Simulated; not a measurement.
# Mg on Au(100): change of the work function, part 5 of 5

Aim: the work function of Au(100) at several coverages of Mg (hollow site), and the dipole that each adsorbate carries.

Plane-wave DFT, r2SCAN, built-in PAW (the session's first sound run).

So far, work function, upper face (eV): step 2 (the clean slab) 5.06; step 4 (the covered slab, k-mesh 5×5×1, coverage 0.5 ML) 2.88; step 5 (the covered slab, k-mesh 10×10×1, coverage 1 ML) 4.08; step 7 (the slab at 0.25 ML, atoms frozen) 3.22; step 8 (the substrate of the 0.25 ML cell alone) 5.11.

## 11. A changed input: hamiltonian.xc = "revpbe"

This step: plane-wave DFT, r2SCAN, built-in PAW, but for the change named below.

System of this step: Mg/Au(100). The cell holds 5 atoms: 4 Au and 1 Mg. Its edges and angles: a = 2.885 Å, b = 2.885 Å, c = 26.283 Å, α = 90.0°, β = 90.0°, γ = 90.0°. Vacuum lies along c.

A run with a changed input: it repeats the earlier run at 1 ML with hamiltonian.xc from r2scan to revpbe.

Input file input.yaml:

```yaml
crystal:
  lattice:
    - [2.8849956672, 0.0, 0.0]
    - [0.0, 2.8849956672, 0.0]
    - [0.0, 0.0, 26.2826106496]
  atoms:
    - { symbol: Au, position: [0.5, 0.5, 0.3424317363] }
    - { symbol: Au, position: [0.0, 0.0, 0.4200495965] }
    - { symbol: Au, position: [0.5, 0.5, 0.4997991098] }
    - { symbol: Au, position: [0.0, 0.0, 0.5786907528] }
    - { symbol: Mg, position: [0.5, 0.5, 0.6575682637] }
kpoints:
  mp_grid: { grid: [10, 10, 1] }
hamiltonian:
  xc: revpbe
scf:
  occupations: { method: fermi_dirac, width: 0.1 }
  convergence: { dr2_threshold: 1.0e-08 }
efield:
  axis: 3
  dipole_correction: true
  ramp_position: 0.97
  ramp_width: 0.06
relax:
  f_tol: 0.02
  max_steps: 60
  constraints: [{ sites: [0, 1] }]
output:
  bader: true
  write_potential: true
  write_density: true
  volumetric_format: npy
```

The run is started by

```
$ dft run input.yaml --threads 4 --pin off --max-ram 12288MiB --backend cpu --events-out ev --progress --plain --runs-dir out
```

Numbers of over 12 decimals in the logs are rounded to 6 here.

The program printed:

```text
[...]
Crystal: 5 atoms, lattice volume = 218.755 Å³
Basis set: ecut = 420 eV, 4243 PW (Γ), exchange–correlation on 40×40×360 points (8 copies of the dense FFT grid, shifted against one another)
Bands: 52, of which v1, the nominal top of the filled ones, is band 43 counted from 1 (42 counted from 0)
Symmetry: 8 space group operations
[...]
k-points: 21 of 100
[...]
SCF iter   1: F=—  HF=-54563.087979 eV  |F-HF|=—  |Δ(HF+E_count)|=         —  Δρ=3.15e-3  dr2=4.48e-1  ethr=1.77e-3  p=0.018 e·Å  D=1.45e-2 V/Å  ΔV_dip=-0.38 eV  dr2_dipole=2.59e-1  V_vac-E_F(+/−)=4.14/4.52 eV  ⟨swp⟩=10.0  Hψ=4910  notcnv=0  defer=12
[...]
SCF iter   9: F=-54563.078967 eV  HF=-54563.078967 eV  |F-HF|=8.40e-9  |Δ(HF+E_count)|=   1.63e-8  Δρ=8.67e-7  dr2=2.82e-9  ethr=1.16e-11  p=0.044 e·Å  D=3.66e-2 V/Å  ΔV_dip=-0.96 eV  dr2_dipole=2.26e-11  V_vac-E_F(+/−)=3.96/4.92 eV  ⟨swp⟩=10.0  Hψ=7482  notcnv=0
SCF 1 converged in 9 iterations: F = -54563.078967 eV  dr2 = 2.82e-9
[...]
relax step   1: F+E_penalty+E_count = -54563.07896735 eV  Δ(F+E_penalty+E_count) = +0.000e0 eV  max|allowed force component| = 7.916e-1 eV/Å  Δτ_max = 0.0000 Å  (9 SCF iters, accepted)
[...]
SCF iter   9: F=-54563.142557 eV  HF=-54563.142557 eV  |F-HF|=2.60e-9  |Δ(HF+E_count)|=   1.19e-8  Δρ=7.23e-7  dr2=1.54e-9  ethr=1.16e-11  p=0.044 e·Å  D=3.63e-2 V/Å  ΔV_dip=-0.95 eV  dr2_dipole=3.11e-11  V_vac-E_F(+/−)=3.95/4.91 eV  ⟨swp⟩=9.8  Hψ=7140  notcnv=0
SCF 2 converged in 9 iterations: F = -54563.142557 eV  dr2 = 1.54e-9
relax step   2: F+E_penalty+E_count = -54563.14255668 eV  Δ(F+E_penalty+E_count) = -6.359e-2 eV  max|allowed force component| = 2.807e-1 eV/Å  Δτ_max = 0.1943 Å  (9 SCF iters, accepted)
SCF iter   1: F=—  HF=-54563.164390 eV  |F-HF|=—  |Δ(HF+E_count)|=         —  Δρ=4.06e-3  dr2=4.58e-2  ethr=6.19e-4  p=0.044 e·Å  D=3.63e-2 V/Å  ΔV_dip=-0.95 eV  dr2_dipole=2.51e-4  V_vac-E_F(+/−)=3.97/4.93 eV  ⟨swp⟩=7.1  Hψ=3291  notcnv=0  defer=34
[...]
SCF iter   9: F=-54563.155037 eV  HF=-54563.155037 eV  |F-HF|=9.27e-9  |Δ(HF+E_count)|=   2.15e-8  Δρ=1.03e-6  dr2=3.22e-9  ethr=1.16e-11  p=0.044 e·Å  D=3.61e-2 V/Å  ΔV_dip=-0.95 eV  dr2_dipole=2.06e-10  V_vac-E_F(+/−)=3.95/4.90 eV  ⟨swp⟩=9.9  Hψ=7278  notcnv=0
SCF 3 converged in 9 iterations: F = -54563.155037 eV  dr2 = 3.22e-9
relax step   3: F+E_penalty+E_count = -54563.15503652 eV  Δ(F+E_penalty+E_count) = -1.248e-2 eV  max|allowed force component| = 7.834e-2 eV/Å  Δτ_max = 0.1200 Å  (9 SCF iters, accepted)
SCF iter   1: F=—  HF=-54563.155979 eV  |F-HF|=—  |Δ(HF+E_count)|=         —  Δρ=4.77e-4  dr2=6.42e-4  ethr=7.16e-6  p=0.044 e·Å  D=3.61e-2 V/Å  ΔV_dip=-0.95 eV  dr2_dipole=2.26e-5  V_vac-E_F(+/−)=3.95/4.90 eV  ⟨swp⟩=3.2  Hψ=2460  notcnv=0  defer=36
[...]
SCF iter   7: F=-54563.155682 eV  HF=-54563.155682 eV  |F-HF|=2.49e-9  |Δ(HF+E_count)|=   1.22e-8  Δρ=5.38e-7  dr2=9.09e-10  ethr=1.16e-11  p=0.044 e·Å  D=3.60e-2 V/Å  ΔV_dip=-0.95 eV  dr2_dipole=1.97e-12  V_vac-E_F(+/−)=3.95/4.90 eV  ⟨swp⟩=10.0  Hψ=7195  notcnv=0
SCF 4 converged in 7 iterations: F = -54563.155682 eV  dr2 = 9.09e-10
relax step   4: F+E_penalty+E_count = -54563.15568192 eV  Δ(F+E_penalty+E_count) = -6.454e-4 eV  max|allowed force component| = 3.438e-3 eV/Å  Δτ_max = 0.0184 Å  (7 SCF iters, accepted)
[...]
SCF converged after 7 iterations
Free energy (F): -54563.155682 eV
[...]
Internal energy: -54563.104075 eV  (E = F + TS)
E sigma→0 (E₀):  -54563.129879 eV
Entropy (-TS):   -0.051607 eV (-10.321 meV/atom)
Fermi energy:    4.448004 eV
Dipole field:    D = 0.036041 V/Å  (p = 0.043571 e·Å, saw-weighted, corrected)
Work function:   Φ+ = 3.9544 eV   Φ− = 4.9017 eV
[...]
--- Forces (eV/Å), atoms counted from 1 ---
  atom   1  Au    -0.00000000     0.00000000    -0.47055077
  atom   2  Au    -0.00000000     0.00000000     0.47265414
  atom   3  Au    -0.00000000     0.00000000     0.00081548
  atom   4  Au    -0.00000000     0.00000000    -0.00343794
  atom   5  Mg     0.00000000     0.00000000     0.00050384
  max |Σ_I F_I| component: 1.53e-5 eV/Å
--- Band table (eV; the first three rows and the last of 21) ---
  k-point 0: bands = [... 39 lower, 1.7679, 2.1923, 2.5457, 2.5457, 2.5539, 3.6119, 5.1939, 7.8194, ... 5 higher]
  k-point 1: bands = [... 39 lower, 1.9402, 2.0635, 2.4430, 2.5620, 2.6021, 3.9232, 5.7251, 8.0028, ... 5 higher]
  k-point 2: bands = [... 39 lower, 1.8999, 1.9374, 2.3125, 2.6006, 3.0714, 4.6511, 6.8267, 8.5439, ... 5 higher]
  k-point 20: bands = [... 39 lower, 3.3006, 5.9915, 5.9915, 7.3616, 7.6216, 7.6216, 9.4206, 9.4206, ... 5 higher]
--- Relaxed structure (4 steps of the walk, 4 accepted, 0 SCFs on fresh bases) ---
  F+E_penalty+E_count = -54563.15568192 eV   max|allowed force component| = 3.438e-3 eV/Å
  atoms:
    - { symbol: Au, position: [0.500000, 0.500000, 0.342432] }
    - { symbol: Au, position: [0.0, 0.0, 0.420050] }
    - { symbol: Au, position: [0.500000, 0.500000, 0.503426] }
    - { symbol: Au, position: [0, 0.0, 0.589259] }
    - { symbol: Mg, position: [0.500000, 0.500000, 0.664276] }
--- Bader charges: 5 sites ---
  site symbol  charge [e]  shift [e]
     0     Au     -0.0339     0.0000
     1     Au      0.0402     0.0000
     2     Au     -0.0319     0.0000
     3     Au     -1.1089     0.0001
     4     Mg      1.1345     0.0036
  estimated error of the sums over rays = 2.6e-4 e
```

The job ended after 24 s (4 threads of Arm Neoverse V2, shared host; peak memory 0.6 GiB; 93 s of CPU time).

Step by step:

```
step  energy less that of the first step (eV)  largest force component (eV/Å)
   1                                   0.0000                          0.7916
   2                                  -0.0636                          0.2807
   3                                  -0.0761                          0.0783
   4                                  -0.0767                          0.0034
```

The run keeps the 8 symmetry operations that it works with, so distortions that break them were not tested.

The atoms that moved most (Å):

```
atom     dx     dy     dz  length
 Au4  0.000  0.000  0.278   0.278
 Mg5  0.000  0.000  0.176   0.176
 Au3  0.000  0.000  0.095   0.095
```

The relaxed structure:

```xyz
5
Lattice="2.8850 0.0000 0.0000 0.0000 2.8850 0.0000 0.0000 0.0000 26.2826" Properties=species:S:1:pos:R:3
Au    1.4425    1.4425    9.0000
Au    0.0000    0.0000   11.0400
Au    1.4425    1.4425   13.2313
Au    0.0000    0.0000   15.4873
Mg    1.4425    1.4425   17.4589
```

This step gave:

* energy at zero smearing: -54563.1299 eV
* work function, upper face: 3.954 eV
* work function, lower face: 4.902 eV
* dipole along the normal: 0.04357 e·Å
* step between the vacuum levels: -0.9473 eV

```
                      quantity  this run  earlier run  difference
work function, upper face (eV)     3.954        4.077       -0.12
work function, lower face (eV)     4.902        5.102       -0.20
 dipole along the normal (e·Å)   0.04357      0.04715     -0.0036
```

What moves beyond 0.01 in its unit (for the dipole 0.5 % and 5e-5 e·Å): work function, lower face (-0.201 eV), dipole along the normal (-0.00358 e·Å) and work function, upper face (-0.123 eV).

## 12. A changed input

This step: plane-wave DFT, r2SCAN, built-in PAW.

System of this step: Au(100). The cell holds 4 atoms: 4 Au. Its edges and angles: a = 2.885 Å, b = 2.885 Å, c = 24.120 Å, α = 90.0°, β = 90.0°, γ = 90.0°. Vacuum lies along c.

Another changed input: it repeats the earlier run at 0 ML with scf.convergence.dr2_threshold from 1e-08 to 0.0001 and basis.xc_grid to 3.

input.yaml, the sections that differ from step 11:

```yaml
crystal:
  lattice:
    - [2.8849956672, 0.0, 0.0]
    - [0.0, 2.8849956672, 0.0]
    - [0.0, 0.0, 24.12]
  atoms:
    - { symbol: Au, position: [0.5, 0.5, 0.3731343284] }
    - { symbol: Au, position: [0.0, 0.0, 0.4577114428] }
    - { symbol: Au, position: [0.5, 0.5, 0.5422885572] }
    - { symbol: Au, position: [0.0, 0.0, 0.6268656716] }
hamiltonian:
  xc: r2scan
scf:
  occupations: { method: fermi_dirac, width: 0.1 }
  convergence: { dr2_threshold: 0.0001 }
output:
  write_potential: true
  write_density: true
  volumetric_format: npy
basis:
  xc_grid: 3
# kpoints, efield, relax: as in step 11
```

The program printed:

```text
Warning: scf.convergence.dr2_threshold = 1e-4 eV is looser than this run's default, which is 1e-7 eV or tighter. The error in the forces grows as the threshold's square root, so leave the key out unless less accurate forces are enough
[...]
Crystal: 4 atoms, lattice volume = 200.756 Å³
Basis set: ecut = 500 eV, 5151 PW (Γ), exchange–correlation on 72×72×540 points (27 copies of the dense FFT grid, shifted against one another)
Bands: 46, of which v1, the nominal top of the filled ones, is band 38 counted from 1 (37 counted from 0)
Symmetry: 8 space group operations
k-points: 21 of 100
[...]
SCF iter   1: F=—  HF=-52652.961072 eV  |F-HF|=—  |Δ(HF+E_count)|=         —  Δρ=8.72e-3  dr2=2.34e-1  dr2_τ=1.44e-2  ethr=1.77e-3  p=0.000 e·Å  D=3.70e-15 V/Å  ΔV_dip=-0.00 eV  dr2_dipole=1.90e-8  V_vac-E_F(+/−)=4.92/4.92 eV  ⟨swp⟩=8.4  Hψ=4265  notcnv=0  defer=6
[...]
SCF iter   6: F=-52652.943817 eV  HF=-52652.943817 eV  |F-HF|=1.83e-8  |Δ(HF+E_count)|=   4.14e-8  Δρ=2.82e-5  dr2=1.92e-6  dr2_τ=9.64e-8  ethr=4.49e-8  p=-0.000 e·Å  D=-8.25e-7 V/Å  ΔV_dip=0.00 eV  dr2_dipole=2.26e-11  V_vac-E_F(+/−)=5.03/5.03 eV  ⟨swp⟩=11.0  Hψ=8634  notcnv=0
SCF 1 converged in 6 iterations: F = -52652.943817 eV  dr2 = 1.92e-6
[...]
relax step   1: F+E_penalty+E_count = -52652.94381739 eV  Δ(F+E_penalty+E_count) = +0.000e0 eV  max|allowed force component| = 1.405e-1 eV/Å  Δτ_max = 0.0000 Å  (6 SCF iters, accepted)
[...]
SCF iter  11: F=-52652.942691 eV  HF=-52652.942693 eV  |F-HF|=2.18e-6  |Δ(HF+E_count)|=   1.17e-5  Δρ=2.01e-5  dr2=2.38e-6  dr2_τ=1.18e-7  ethr=1.32e-7  p=-0.002 e·Å  D=-1.47e-3 V/Å  ΔV_dip=0.04 eV  dr2_dipole=1.32e-7  V_vac-E_F(+/−)=5.08/5.04 eV  ⟨swp⟩=11.6  Hψ=9020  notcnv=0
SCF 2 converged in 11 iterations: F = -52652.942691 eV  dr2 = 2.38e-6
relax step   2: F+E_penalty+E_count = -52652.94269127 eV  Δ(F+E_penalty+E_count) = +1.126e-3 eV  max|allowed force component| = 1.621e-1 eV/Å  Δτ_max = 0.1918 Å  (11 SCF iters, rejected (line search))
SCF iter   1: F=—  HF=-52652.129070 eV  |F-HF|=—  |Δ(HF+E_count)|=         —  Δρ=3.22e-3  dr2=1.38e-1  dr2_τ=2.60e0  ethr=3.47e-4  p=-0.002 e·Å  D=-1.47e-3 V/Å  ΔV_dip=0.04 eV  dr2_dipole=5.57e-2  V_vac-E_F(+/−)=5.01/4.98 eV  ⟨swp⟩=5.1  Hψ=3064  notcnv=0  defer=25
[...]
SCF iter   7: F=-52652.953500 eV  HF=-52652.953504 eV  |F-HF|=3.98e-6  |Δ(HF+E_count)|=   1.42e-5  Δρ=2.50e-5  dr2=3.63e-6  dr2_τ=2.12e-7  ethr=1.32e-7  p=-0.001 e·Å  D=-6.08e-4 V/Å  ΔV_dip=0.01 eV  dr2_dipole=1.37e-6  V_vac-E_F(+/−)=5.05/5.04 eV  ⟨swp⟩=12.0  Hψ=9152  notcnv=0
SCF 3 converged in 7 iterations: F = -52652.953500 eV  dr2 = 3.63e-6
relax step   3: F+E_penalty+E_count = -52652.95349998 eV  Δ(F+E_penalty+E_count) = -9.683e-3 eV  max|allowed force component| = 5.242e-3 eV/Å  Δτ_max = 0.0902 Å  (7 SCF iters, accepted)
[...]
SCF iter   2: F=-52652.953504 eV  HF=-52652.953504 eV  |F-HF|=6.72e-7  |Δ(HF+E_count)|=   3.47e-7  Δρ=1.30e-5  dr2=6.92e-7  dr2_τ=7.20e-8  ethr=4.77e-9  p=-0.001 e·Å  D=-6.97e-4 V/Å  ΔV_dip=0.02 eV  dr2_dipole=1.20e-7  V_vac-E_F(+/−)=5.05/5.04 eV  ⟨swp⟩=12.4  Hψ=8039  notcnv=0
SCF 4 converged in 2 iterations: F = -52652.953504 eV  dr2 = 6.92e-7
[...]
SCF converged after 2 iterations
Free energy (F): -52652.953504 eV
[...]
Internal energy: -52652.908124 eV  (E = F + TS)
E sigma→0 (E₀):  -52652.930814 eV
Entropy (-TS):   -0.045380 eV (-11.345 meV/atom)
Fermi energy:    3.598830 eV
Dipole field:    D = -0.001162 V/Å  (p = -0.001290 e·Å, saw-weighted, corrected)
Work function:   Φ+ = 5.0612 eV   Φ− = 5.0331 eV
[...]
--- Forces (eV/Å), atoms counted from 1 ---
  atom   1  Au    -0.00000000    -0.00000000    -0.13865952
  atom   2  Au     0.00000000     0.00000000     0.12943151
  atom   3  Au     0.00000000     0.00000000     0.00472464
  atom   4  Au     0.00000000     0.00000000     0.00370398
  max |Σ_I F_I| component: 7.99e-4 eV/Å
--- Band table (eV; the first three rows and the last of 21) ---
  k-point 0: bands = [... 34 lower, 0.9635, 1.3675, 1.4702, 1.5849, 1.5849, 3.0872, 4.9811, 8.6405, ... 4 higher]
  k-point 1: bands = [... 34 lower, 1.1491, 1.2128, 1.3666, 1.4567, 1.6260, 3.4999, 5.5563, 8.8043, ... 4 higher]
  k-point 2: bands = [... 34 lower, 0.9927, 1.0310, 1.3799, 1.5832, 1.8598, 4.3709, 6.8204, 9.1667, ... 4 higher]
  k-point 20: bands = [... 34 lower, 2.2467, 2.2830, 6.0335, 6.0335, 8.3758, 8.3758, 8.9963, 9.0028, ... 4 higher]
--- Relaxed structure (3 steps of the walk, 2 accepted, 0 SCFs on fresh bases) ---
  F+E_penalty+E_count = -52652.95349998 eV   max|allowed force component| = 5.242e-3 eV/Å
  atoms:
    - { symbol: Au, position: [0.5, 0.5, 0.373134] }
    - { symbol: Au, position: [0.0, 0.0, 0.457711] }
    - { symbol: Au, position: [0.5, 0.5, 0.544633] }
    - { symbol: Au, position: [6.077814150206535e-18, 0.0, 0.630607] }
```

The job ended after 32 s (4 threads; peak memory 0.82 GiB).

```
                      quantity   this run  earlier run  difference
work function, upper face (eV)      5.061        5.057      0.0044
 dipole along the normal (e·Å)  -0.001290     -9.09e-4     -3.8e-4
```

What moves beyond 0.01 in its unit (for the dipole 0.5 % and 5e-5 e·Å): dipole along the normal (-0.00038 e·Å).

The change shows in the results, which are not taken further.

## 13. Outcome

```json
{
  "work function of the clean face": "5.06 eV",
  "work function at 0.25 ML": "3.22 eV",
  "work function at 0.5 ML": "2.88 eV",
  "work function at 1 ML": "4.08 eV",
  "dipole per adsorbate at 0.25 ML, positive end outwards": "1.65 D",
  "step of the potential from the moved charge at 0.25 ML, upper less lower side, atoms held": "-1.91 eV"
}
```

In words: Mg lowers the work function of Au(100) at the lowest coverage, by 1.84 eV: the adsorbate layer has its positive end outwards. The dipole per adsorbate falls from 1.65 to 0.23 D as the layer fills. Neighbouring dipoles depolarise each other, and heights and bonding change with coverage too. The work function passes a minimum near 0.5 ML among the coverages run and rises again. The slab has 4 layers, at the tabulated experimental lattice constant, one starting site was run, and quantum-size effects of a slab this thin can reach one or two tenths of an eV.

[Logs are printed without paths, hosts, clocks, repeated set-up lines and the standing remarks that a program may print on its own settings, such as how far it seeks lower states.]

[Hosts, paths, dates, database ids (printed as entryN), source tags and the programs' standing remarks are cut or masked in the printed files.]

[Maps of the electrostatic potential energy from the program leave out the sawtooth potential of an applied field or a dipole correction, so their vacuum need not be flat; planar profiles and work functions include it.]
